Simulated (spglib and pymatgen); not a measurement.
Space group P2₁3 (No. 198); a = 6.5312 Å, b = 6.5312 Å, c = 6.5312 Å, α = 90.00°, β = 90.00°, γ = 90.00°

```json
[
 {"atom": "Sr", "site": "4a", "symmetry": ".3.", "x": "0.1294", "y": "0.1294", "z": "0.1294"},
 {"atom": "Si", "site": "4a", "symmetry": ".3.", "x": "0.8386", "y": "0.8386", "z": "0.8386"},
 {"atom": "Pd", "site": "4a", "symmetry": ".3.", "x": "0.4105", "y": "0.4105", "z": "0.4105"}
]
```

Q: List all atoms of the conventional cell.

A: 12 atoms, in fractional coordinates:

| atom | x | y | z |
|---|---|---|---|
| Sr | 0.1294 | 0.1294 | 0.1294 |
| Sr | 0.3706 | 0.8706 | 0.6294 |
| Sr | 0.6294 | 0.3706 | 0.8706 |
| Sr | 0.8706 | 0.6294 | 0.3706 |
| Si | 0.1614 | 0.3386 | 0.6614 |
| Si | 0.3386 | 0.6614 | 0.1614 |
| Si | 0.6614 | 0.1614 | 0.3386 |
| Si | 0.8386 | 0.8386 | 0.8386 |
| Pd | 0.0895 | 0.5895 | 0.9105 |
| Pd | 0.4105 | 0.4105 | 0.4105 |
| Pd | 0.5895 | 0.9105 | 0.0895 |
| Pd | 0.9105 | 0.0895 | 0.5895 |

Coordinates from mp-8843 of the Materials Project (computed, not measured). Analysis: spglib and pymatgen, 0.01 Å.
